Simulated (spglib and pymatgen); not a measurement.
The cell below is in an arbitrary setting: basis, origin, orientation and order of atoms are not standard.

```cif
data_O12Pb2Se4
_chemical_formula_sum 'O12 Pb2 Se4'
_space_group_name_H-M_alt 'P 1'
_space_group_IT_number 1
_cell_length_a 4.97853
_cell_length_b 10.30858
_cell_length_c 11.61196
_cell_angle_alpha 141.788
_cell_angle_beta 77.439
_cell_angle_gamma 118.878
loop_
_space_group_symop_operation_xyz
  'x, y, z'
loop_
_atom_site_label
_atom_site_type_symbol
_atom_site_fract_x
_atom_site_fract_y
_atom_site_fract_z
_atom_site_occupancy
O1 O 0.22976 0.44612 0.81810 1
O2 O 0.90184 0.11820 0.31810 1
O3 O 0.00676 0.31526 0.19775 1
O4 O 0.43301 0.28891 0.88165 1
O5 O 0.26090 0.83576 0.02515 1
O6 O 0.56780 0.14266 0.52515 1
O7 O 0.72105 0.74851 0.84125 1
O8 O 0.03790 0.70490 0.40480 1
O9 O 0.54661 0.40251 0.38165 1
O10 O 0.36582 0.03282 0.90480 1
O11 O 0.69986 0.00836 0.69775 1
O12 O 0.83465 0.86211 0.34125 1
Pb1 Pb 0.13383 0.07551 0.11145 1
Pb2 Pb 0.13383 0.07551 0.61145 1
Se1 Se 0.95868 0.54087 0.42530 1
Se2 Se 0.65566 0.23785 0.92530 1
Se3 Se 0.30898 0.61015 0.79760 1
Se4 Se 0.61200 0.91317 0.29760 1
```

**Question.** What is the symmetry of this crystal? Give space group, standard cell and sites.

**Answer.** Monoclinic, point group 2/m, Pearson symbol mP18; the primitive cell holds 18 atoms. Sites, in one of the equivalent choices of origin:

Space group P2₁/c (No. 14); a = 4.9785 Å, b = 9.0267 Å, c = 7.3046 Å, α = 90.00°, β = 110.23°, γ = 90.00°

```csv
atom,site,symmetry,x,y,z
Pb,2b,-1,0.5000,0.5000,0.5000
Se,4e,1,0.1405,0.1515,0.3138
O,4e,1,0.4142,0.0568,0.2702
O,4e,1,0.8668,0.1535,0.0863
O,4e,1,0.2253,0.3360,0.2933
```

The structure is the DFT-relaxed one (GGA, GGA+U or r2SCAN) of Materials Project entry mp-558163. By spglib and pymatgen, symprec 0.01 Å.
